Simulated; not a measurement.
Input for the program: FCI/def2-TZVPP on NaH, a point of a bond scan (R = 4.328 Å).

Input for the program:
```yaml
crystal:
  periodic: [false, false, false]
  atoms:
    - {symbol: Na, position_ang: [-0.00000000, -0.00000000, -0.15682912]}
    - {symbol: H, position_ang: [0.00000000, 0.00000000, 4.17165455]}
basis:
  gaussian:
    orbitals: def2-TZVPP
magnetization: {spin_polarized: false}
correlation: {method: fci, electrons: outside_noble_gas}
```

Output:

```
WARN dft: RAYON_NUM_THREADS=2 ignored (pool sized by the plan → 2); use --threads N
Functional definition: HF
integrals: 0.02 GiB planned
564 factors; integrals over basis functions are off by at most 1.6e-7 eV
mean field: 0.08 GiB planned
mean field evaluation 1: about -4415.1661 eV, gradient 8.8e0 eV
mean field evaluation 2: about -4415.1660 eV, gradient 8.8e0 eV
mean field evaluation 4: about -4416.1359 eV, gradient 5.0e-1 eV
mean field evaluation 8: about -4416.1391 eV, gradient 3.4e-2 eV
mean field -4416.13907468 eV, -162.2901176279 hartree, gradient 3.5e-6 eV, S^2 0.000000; 0 other end points of the search recorded, 0 dependent functions left out; unrestricted orbitals would lower it
mean field evaluation 16: about -4416.5446 eV, gradient 5.3e0 eV
unrestricted determinant -4417.82791346 eV, -162.3521813085 hartree, S^2 0.9830
5 core orbitals not correlated
reference -4416.13907468 eV, -162.2901176279 hartree; 1, 1 occupied and 40, 40 virtual orbitals, 564 factors
configuration interaction: 0.08 GiB planned
state -4417.90902381 eV, -162.3551620588 hartree
Total energy: -4417.90902381 eV, -162.3551620588 hartree
```

The calculation finished and met its thresholds.

Cost: very roughly 0.6 core-seconds.
